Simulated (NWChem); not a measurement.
Molecule: C$_{2}$H$_{2}$ClFOSi; SMILES C1(F)=CO[Si@H]1Cl

```xyz
8

F     -1.3193    -2.2264    -0.0734
C     -0.3306    -1.3333    -0.0474
C      0.9665    -1.4430    -0.4474
O      1.6254    -0.2347    -0.1780
Si     0.1689     0.3431     0.5939
Cl    -0.5640     2.0696    -0.2570
H      1.5553    -2.2605    -0.8967
H      0.3588     0.5860     2.0540
```
Atoms are numbered in this order, from 1.

Results from NWChem. All runs use the structure optimised with PBE-D3(BJ)/def2-SVP. Level: PBE/def2-SVP with SMD (1 M gas to 1 M solution), gas-phase geometry. Reactions with the solvent are ignored.

```json
[
 {"solvent": "water", "dielectric constant": "78.4", "solvation free energy (kcal/mol)": "…", "cavity-dispersion-structure term (kcal/mol)": "…", "dipole in solution (D)": "…"},
 {"solvent": "chlorobenzene", "dielectric constant": "5.70", "solvation free energy (kcal/mol)": "-2.6", "cavity-dispersion-structure term (kcal/mol)": "-0.5", "dipole in solution (D)": "1.11"},
 {"solvent": "cyclohexanone", "dielectric constant": "15.6", "solvation free energy (kcal/mol)": "-2.2", "cavity-dispersion-structure term (kcal/mol)": "0.3", "dipole in solution (D)": "1.15"},
 {"solvent": "chloroform", "dielectric constant": "4.71", "solvation free energy (kcal/mol)": "-2.6", "cavity-dispersion-structure term (kcal/mol)": "-0.3", "dipole in solution (D)": "1.10"}
]
```

Question: What belongs in the gaps?

Answer: 
- water, solvation free energy (kcal/mol): 0.1
- water, cavity-dispersion-structure term (kcal/mol): 3.8
- water, dipole in solution (D): 1.21
